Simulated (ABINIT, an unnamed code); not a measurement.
An unnamed-code input for a self-consistent single point of SrAuO2 (P1, 8 atoms in the cell) (DFT, LDA (PW92), plane waves, PAW files made with PBE):

Input for the unnamed code:
```yaml
# SrAuO2
crystal:
  lattice:
    - [3.58483500, -4.98205500, 0.00000000]
    - [3.58483500, 4.98205500, 0.00000000]
    - [-0.00198700, 0.00000000, 3.67159900]
  atoms:
    - { symbol: Sr, position_ang: [1.87571647, -2.38157175, -0.02971792] }
    - { symbol: Sr, position_ang: [1.85574737, 2.45066289, 0.05267643] }
    - { symbol: Au, position_ang: [0.00210807, -0.02470601, 1.88751397] }
    - { symbol: Au, position_ang: [3.61140175, -0.03281680, 1.78935744] }
    - { symbol: O, position_ang: [3.48713112, -2.01700489, 1.72741757] }
    - { symbol: O, position_ang: [3.66645471, 2.02969917, 1.89414488] }
    - { symbol: O, position_ang: [5.22540288, 0.01970403, 2.96685026] }
    - { symbol: O, position_ang: [1.77909022, -0.04396165, 0.72655437] }
kpoints:
  mp_grid: { grid: [3, 3, 5] }
hamiltonian:
  xc: lda
  pseudopotentials: { paw: { folder: ./paw }, kind: paw }
scf:
  occupations: { method: fixed }
output:
  forces: true
  eigenvalues: true
  stress: true
```

### Question
Write the same calculation as an input for ABINIT.

### Answer
This is the input that was run; spellings and numerical settings could be chosen otherwise.

```
# SrAuO2, PseudoDojo nc-sr-04 LDA standard
pp_dirpath "./"
pseudos "Sr.upf, Au.upf, O.upf"
acell 3*1.0
rprim
         6.7743563520   -9.4147194878    0.0000000000
         6.7743563520    9.4147194878    0.0000000000
        -0.0037548858    0.0000000000    6.9383165494
natom 8
ntypat 3
znucl 38 79 8
typat 1 1 2 2 3 3 3 3
xcart
         1.8737294695   -2.3815717517    3.6418810777
         1.8557473663    2.4506628904    0.0526764309
         3.5869430741    4.9573489893    1.8875139719
         3.6114017512   -0.0328167963    1.7893574442
         3.4871311183   -2.0170048950    1.7274175691
         3.6664547107    2.0296991711    1.8941448797
         5.2254028770    0.0197040275    2.9668502583
         1.7790902178   -0.0439616533    0.7265543681
      Angstrom
ecut 42
occopt 1
nband 44
kptopt 1
ngkpt 3 3 5
nshiftk 1
shiftk 0 0 0
nstep 60
tolvrs 1.0e-12
prtwf 0
prtden 0
prtvol 1
enunit 1
```

Basis, cutoffs, solver keys and any potentials are the target program's own. This input uses DFT, LDA (PW92), plane waves, norm-conserving pseudopotentials (PseudoDojo nc-sr-04 LDA standard). LDA parametrisations can differ slightly between programs.

The starting cell comes from a database of computed structures (which also holds hypothetical and non-ambient phases and stackings), without a prior relaxation at this level. Its atoms were displaced at random from the sites of space group no. 12.
